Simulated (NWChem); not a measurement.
```csv
,SMILES,formula,geometry optimised at
A,C=CCC,C4H8,PBE0/def2-SVP
B,C/C=N/C#N,C3H4N2,PBE0/def2-SVP
C,C1C=NCN=1,C3H4N2,PBE0/def2-SVP
D,CC1CC1,C4H8,PBE0/def2-SVP
```

Problem. Rank by dipole moment, lowest first, as NWChem gives it at PBE/def2-TZVP. Flexible species stand in one conformer each, which need not be the lowest.

Solution. D (0.14 D), A (0.43 D), C (1.05 D), B (5.38 D)
